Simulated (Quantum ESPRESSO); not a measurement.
# Cost against accuracy: ecutwfc for MnO₂ (P1, 3 atoms in the cell)

```yaml
crystal:
  lattice:
    - [1.42843, 0.82471, 4.58393]
    - [-1.42843, 0.82471, 4.58393]
    - [0.00000, -1.64942, 4.58393]
  atoms:
    - { symbol: Mn, position: [0.00539, 0.01011, 0.98499], spin: 4.0 }
    - { symbol: O, position: [0.25905, 0.25557, 0.27867] }
    - { symbol: O, position: [0.73556, 0.73432, 0.73633] }
```
(The spins are starting values, not results.)

Method: LDA (PZ), GBRV 1.5 ultrasoft (LDA) pseudopotentials (plane waves; Quantum ESPRESSO).

Base settings: ecutwfc = 50 Ry; ecutrho = 400 Ry; occupations = smearing; smearing = fd; degauss = 0.00147 Ry; nspin = 2; potentials = {Mn: mn_lda_v1.5.uspp.F.UPF, O: o_lda_v1.2.uspp.F.UPF}; K_POINTS = automatic 6 6 6 0 0 0; conv_thr = 1e-09 Ry; mixing_beta = 0.4.

Misses are taken against the tightest run, 75 Ry (ecutrho: 400 Ry → 600 Ry), which need not be fully converged itself. The energy is the free energy per atom.

The count of work is k-points × plane waves × bands × iterations; it is no time, and leaves out set-up, grids and terms that scale otherwise. Core times come from one kind of shared machine and are given to one figure; runs under 30 s give none.

The starting cell comes from a database of computed structures (which also holds hypothetical and non-ambient phases and stackings), without a prior relaxation at this level. Its atoms were displaced at random from the sites of space group no. 166. With one magnetic atom in the cell only a parallel order is possible. In the base run, with a pressure of about -7 GPa the cell is away from its equilibrium volume at this level.

The runs (ecutwfc): 20 Ry (ecutrho: 400 Ry → 160 Ry) | 25 Ry (ecutrho: 400 Ry → 200 Ry) | 30 Ry (ecutrho: 400 Ry → 240 Ry) | 35 Ry (ecutrho: 400 Ry → 280 Ry) | 40 Ry (ecutrho: 400 Ry → 320 Ry) | 45 Ry (ecutrho: 400 Ry → 360 Ry) | 50 Ry | 57 Ry (ecutrho: 400 Ry → 456 Ry) | 65 Ry (ecutrho: 400 Ry → 520 Ry) | 75 Ry (ecutrho: 400 Ry → 600 Ry).

Question: Which is the coarsest setting among those run that, with all tighter ones, holds the energy within 20 meV/atom of the reference, and what does it save?

Answer: 40 Ry (ecutrho: 400 Ry → 320 Ry), off by 12 meV/atom; it needs 0.40 of the reference's count of work and about 0.3 of the reference's time.

Question: Which is the coarsest setting among those run that, with all tighter ones, holds the energy within 5 meV/atom of the reference, and what does it save?

Answer: 57 Ry (ecutrho: 400 Ry → 456 Ry), off by 3.1 meV/atom; its saving against the reference is no more than about a factor of 2 in the count of work.

Question: What does the step from 25 Ry (ecutrho: 400 Ry → 200 Ry) to 57 Ry (ecutrho: 400 Ry → 456 Ry) buy?

Answer: It takes the miss in the energy from 1400 to 3.1 meV/atom, for 3.3 times the count of work and roughly 4 times the time.

| ecutwfc | energy less reference (meV/atom) | pressure less reference (GPa) | largest difference in the force on any atom (eV/Å) | count of work / reference | core time / reference (rough) |
|---|---|---|---|---|---|
| 20 Ry (ecutrho: 400 Ry → 160 Ry) | 7200.85 | -462.33 | 2.053 | 0.14 | 0.2 |
| 25 Ry (ecutrho: 400 Ry → 200 Ry) | 1432.82 | -124.53 | 0.464 | 0.20 | 0.2 |
| 30 Ry (ecutrho: 400 Ry → 240 Ry) | 203.20 | -24.33 | 0.138 | 0.25 | 0.3 |
| 35 Ry (ecutrho: 400 Ry → 280 Ry) | 24.73 | -2.56 | 0.013 | 0.32 | 0.2 |
| 40 Ry (ecutrho: 400 Ry → 320 Ry) | 12.18 | 0.13 | 0.007 | 0.40 | 0.3 |
| 45 Ry (ecutrho: 400 Ry → 360 Ry) | 10.41 | -0.09 | 0.003 | 0.46 | 0.3 |
| 50 Ry | 6.75 | -0.21 | 0.002 | 0.54 | 0.5 |
| 57 Ry (ecutrho: 400 Ry → 456 Ry) | 3.07 | -0.02 | 0.001 | 0.66 | 0.8 |
| 65 Ry (ecutrho: 400 Ry → 520 Ry) | 1.66 | 0.05 | 0.000 | 0.80 | 0.6 |
| 75 Ry (ecutrho: 400 Ry → 600 Ry) | 0.00 | 0.00 | 0.000 | 1.0 | 1 |
